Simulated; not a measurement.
Job for the program: R-RI-MP2/cc-pVQZ on C3H9N (SMILES CCCN). Files ending in .json are basis or fitting sets from the Basis Set Exchange.

Input for the program:
```yaml
crystal:
  periodic: [false, false, false]
  atoms:
    - {symbol: C, position_ang: [1.71361766, 0.17811216, 0.24788524]}
    - {symbol: C, position_ang: [0.21126878, 0.22669426, 0.51304272]}
    - {symbol: C, position_ang: [-0.61649830, -0.29619460, -0.66272626]}
    - {symbol: N, position_ang: [-2.06723180, -0.28090217, -0.48626775]}
    - {symbol: H, position_ang: [1.97869787, 0.78167447, -0.62362918]}
    - {symbol: H, position_ang: [2.04537906, -0.84462315, 0.05283960]}
    - {symbol: H, position_ang: [2.28354320, 0.55532150, 1.09850842]}
    - {symbol: H, position_ang: [-0.09476635, 1.25541180, 0.73229117]}
    - {symbol: H, position_ang: [-0.02818689, -0.36240326, 1.40496877]}
    - {symbol: H, position_ang: [-0.31729871, -1.32483212, -0.88632667]}
    - {symbol: H, position_ang: [-0.38222648, 0.28805242, -1.55790471]}
    - {symbol: H, position_ang: [-2.39314702, 0.66266273, -0.30761624]}
    - {symbol: H, position_ang: [-2.33315105, -0.83897404, 0.31766834]}
basis:
  gaussian:
    orbitals: cc-pVQZ
    fitting: {mean_field: def2-universal-JKFIT, correlation: cc-pVQZ-RIFIT.json}
magnetization: {spin_polarized: false}
correlation: {method: mp2, electrons: outside_noble_gas}
scf: {lower_state_search: off}
```

The log:

```
WARN dft: RAYON_NUM_THREADS=1 ignored (pool sized by the plan → 1); use --threads N
Functional definition: HF
these checks for a lower state are left out or cut short: stability, starts, cluster_reference, orbital_swaps, neighbouring_geometries, increment
integrals: 0.83 GiB planned
464 factors; integrals over basis functions are off by at most 3.9e0 eV
mean field: 1.27 GiB planned
mean field evaluation 1: about -4713.5944 eV, gradient 3.9e1 eV
mean field evaluation 2: about -4716.7933 eV, gradient 1.7e1 eV
mean field evaluation 4: about -4717.4712 eV, gradient 7.1e-1 eV
mean field -4717.47327953 eV, -173.3639454047 hartree, gradient 9.1e-7 eV, S^2 0.000000; 0 other end points of the search recorded, 0 dependent functions left out
4 core orbitals not correlated
1023 factors; their error is unknown
reference -4717.47327953 eV, -173.3639454047 hartree; 13, 13 occupied and 473, 473 virtual orbitals, 1023 factors
second order -21.78054392 eV of doubles, -0.00000000 eV of singles
Total energy: -4739.25382346 eV, -174.1643656304 hartree
Checks for a lower state left out: stability, starts, cluster_reference, orbital_swaps, neighbouring_geometries, increment
```

The calculation finished and met its thresholds.

Cost: very roughly 8 core-seconds.
